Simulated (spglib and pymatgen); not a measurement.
## MgNiF₆: one structure

Space group R-3, hexagonal axes (No. 148); a = b = 4.803 Å, c = 13.071 Å, α = β = 90.00°, γ = 120.00°

```tsv
atom	site	symmetry	x	y	z
Mg	3b	-3.	0.0000	0.0000	0.5000
Ni	3a	-3.	0.0000	0.0000	0.0000
F	18f	1	0.3725	0.0239	0.2545
```

Task: Which reflections appear in the electron diffraction pattern down [100]?

Result: one of each Friedel pair, out to 0.78 1/Å (kinematic intensities, thin crystal, no double diffraction; above 0.5 % of the strongest):

```json
[
 {"hkl": "003", "g (1/Å)": "0.230", "d (Å)": "4.357", "I (%)": "9.1"},
 {"hkl": "0 1 -1", "g (1/Å)": "0.252", "d (Å)": "3.964", "I (%)": "9.0"},
 {"hkl": "012", "g (1/Å)": "0.285", "d (Å)": "3.509", "I (%)": "100"},
 {"hkl": "0 1 -4", "g (1/Å)": "0.389", "d (Å)": "2.570", "I (%)": "36"},
 {"hkl": "015", "g (1/Å)": "0.452", "d (Å)": "2.213", "I (%)": "1.4"},
 {"hkl": "006", "g (1/Å)": "0.459", "d (Å)": "2.179", "I (%)": "11"},
 {"hkl": "0 2 -2", "g (1/Å)": "0.505", "d (Å)": "1.982", "I (%)": "13"},
 {"hkl": "024", "g (1/Å)": "0.570", "d (Å)": "1.755", "I (%)": "39"},
 {"hkl": "0 1 -7", "g (1/Å)": "0.587", "d (Å)": "1.704", "I (%)": "0.6"},
 {"hkl": "0 2 -5", "g (1/Å)": "0.614", "d (Å)": "1.628", "I (%)": "4.8"},
 {"hkl": "018", "g (1/Å)": "0.658", "d (Å)": "1.521", "I (%)": "11"},
 {"hkl": "027", "g (1/Å)": "0.720", "d (Å)": "1.389", "I (%)": "5.4"},
 {"hkl": "030", "g (1/Å)": "0.721", "d (Å)": "1.386", "I (%)": "87"},
 {"hkl": "033", "g (1/Å)": "0.757", "d (Å)": "1.321", "I (%)": "3.3"},
 {"hkl": "0 3 -3", "g (1/Å)": "0.757", "d (Å)": "1.321", "I (%)": "2.7"},
 {"hkl": "0 2 -8", "g (1/Å)": "0.778", "d (Å)": "1.285", "I (%)": "23"}
]
```

The structure is the DFT-relaxed one (GGA, GGA+U or r2SCAN) of Materials Project entry mp-1409292. Analysis: spglib and pymatgen, 0.01 Å.
